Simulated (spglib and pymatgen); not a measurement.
**Ta₅Ge₃ in P6₃/mcm**

```cif
data_Ge6Ta10
_chemical_formula_sum 'Ta10 Ge6'
_space_group_name_H-M_alt 'P63/mcm'
_space_group_IT_number 193
_space_group_name_Hall '-P 6c 2'
_cell_length_a 7.65459
_cell_length_b 7.65459
_cell_length_c 5.34657
_cell_angle_alpha 90.000
_cell_angle_beta 90.000
_cell_angle_gamma 120.000
loop_
_atom_site_label
_atom_site_type_symbol
_atom_site_symmetry_multiplicity
_atom_site_Wyckoff_symbol
_atom_site_fract_x
_atom_site_fract_y
_atom_site_fract_z
_atom_site_occupancy
Ta1 Ta 6 g 0.23749 0.23749 0.75000 1
Ta2 Ta 4 d 0.33333 0.66667 0.00000 1
Ge1 Ge 6 g 0.39704 0.39704 0.25000 1
```

Problem. Decompose the zone-centre vibrations into irreducible representations and say which are IR or Raman active.

Solution. Point group 6/mmm, 16 atoms in the primitive cell, 48 modes. Γ = 2A1g + 3A2g + B1g + 2B2g + 3E1g + 5E2g + 3A2u + 3B1u + 2B2u + 5E1u + 3E2u. Acoustic: A2u + E1u. IR active: 2A2u + 4E1u. Raman active: 2A1g + 3E1g + 5E2g. Silent: 3A2g + B1g + 2B2g + 3B1u + 2B2u + 3E2u. (Labels as in phonopy's character tables, standard setting.)

Structure: Materials Project mp-17013, relaxed with DFT. Analysis: spglib and pymatgen, 0.01 Å.
